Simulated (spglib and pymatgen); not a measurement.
Space group Amm2 (No. 38); a = 4.2203 Å, b = 4.1736 Å, c = 16.6868 Å, α = β = γ = 90.00°

```csv
atom,site,symmetry,x,y,z
Tb,2a,mm2,0.0000,0.0000,0.8915
Nd,2b,mm2,0.5000,0.5000,0.6076
Ni,2b,mm2,0.5000,0.5000,0.8200
Ni,2a,mm2,0.0000,0.0000,0.6807
Ge,2b,mm2,0.5000,0.5000,0.2494
Ge,2a,mm2,0.0000,0.0000,0.2528
Ge,2b,mm2,0.5000,0.5000,0.9572
Ge,2a,mm2,0.0000,0.0000,0.5407
```

In the conventional cell, repeated periodically, the Nd atom at (0.5000, 0.5000, 0.6076) of the first cell is removed; no atom relaxes.

Problem. What space group results, and how do the sites split?

Solution. Orthorhombic, point group mm2 (order 4, from 4), Pearson symbol oP15. Geometry alone; nothing is said of energy. Sites in one of the equivalent settings:

Space group Pmm2 (No. 25); a = 4.174 Å, b = 4.220 Å, c = 16.687 Å, α = 90.00°, β = 90.00°, γ = 90.00°

| atom | site | symmetry | x | y | z |
|---|---|---|---|---|---|
| Tb | 1c | mm2 | 0.5000 | 0.0000 | 0.6085 |
| Nd | 1b | mm2 | 0.0000 | 0.5000 | 0.8924 |
| Ni | 1b | mm2 | 0.0000 | 0.5000 | 0.6800 |
| Ni | 1c | mm2 | 0.5000 | 0.0000 | 0.8193 |
| Ge | 1d | mm2 | 0.5000 | 0.5000 | 0.7506 |
| Ge | 1a | mm2 | 0.0000 | 0.0000 | 0.7472 |
| Ge | 1b | mm2 | 0.0000 | 0.5000 | 0.5428 |
| Ge | 1c | mm2 | 0.5000 | 0.0000 | 0.9593 |
| Tb | 1a | mm2 | 0.0000 | 0.0000 | 0.1085 |
| Ni | 1d | mm2 | 0.5000 | 0.5000 | 0.1800 |
| Ni | 1a | mm2 | 0.0000 | 0.0000 | 0.3193 |
| Ge | 1b | mm2 | 0.0000 | 0.5000 | 0.2506 |
| Ge | 1c | mm2 | 0.5000 | 0.0000 | 0.2472 |
| Ge | 1d | mm2 | 0.5000 | 0.5000 | 0.0428 |
| Ge | 1a | mm2 | 0.0000 | 0.0000 | 0.4593 |

Coordinates from mp-1217497 of the Materials Project (computed, not measured). (spglib and pymatgen; tolerance 0.01 Å.)
